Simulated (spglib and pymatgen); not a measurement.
A powder of Sr is hexagonal.

Simulated powder pattern, Co Kα, λ = 1.79026 Å (kinematic, ideal powder, no thermal factors, no anomalous dispersion; the 18 strongest lines at most, above 1 %, up to 2θ = 90°):

| 2θ (°) | I/Imax (%) |
|---|---|
| 27.81 | 7.6 |
| 28.77 | 42 |
| 29.24 | 36 |
| 31.50 | 100 |
| 35.63 | 24 |
| 40.79 | 5.6 |
| 46.73 | 11 |
| 49.19 | 26 |
| 53.29 | 23 |
| 57.99 | 6.1 |
| 58.26 | 32 |
| 59.59 | 17 |
| 60.38 | 5.4 |
| 75.45 | 8.5 |
| 79.42 | 5.0 |
| 80.81 | 14 |
| 81.73 | 12 |
| 84.95 | 6.4 |

Q: Assign Miller indices and find the cell.

A: Centring P, a = b = 4.301 Å, c = 14.185 Å, α = β = 90.00°, γ = 120.00°. Lines: 27.81° (1 0 -1 0), 28.77° (1 0 -1 1), 29.24° (0004), 31.50° (1 0 -1 2), 35.63° (1 0 -1 3), 40.79° (1 0 -1 4), 46.73° (1 0 -1 5), 49.19° (1 1 -2 0), 53.29° (1 0 -1 6), 57.99° (2 0 -2 1), 58.26° (1 1 -2 4), 59.59° (2 0 -2 2), 60.38° (1 0 -1 7), 75.45° (2 0 -2 6), 79.42° (2 1 -3 1), 80.81° (2 1 -3 2), 81.73° (1 1 -2 8), 84.95° (1 0 -1 10). The structure behind the pattern has space group P6₃/mmc (No. 194); the lines alone need not fix it.

The structure is the DFT-relaxed one (GGA, GGA+U or r2SCAN) of Materials Project entry mp-867202. Worked out with spglib and pymatgen to 0.01 Å.
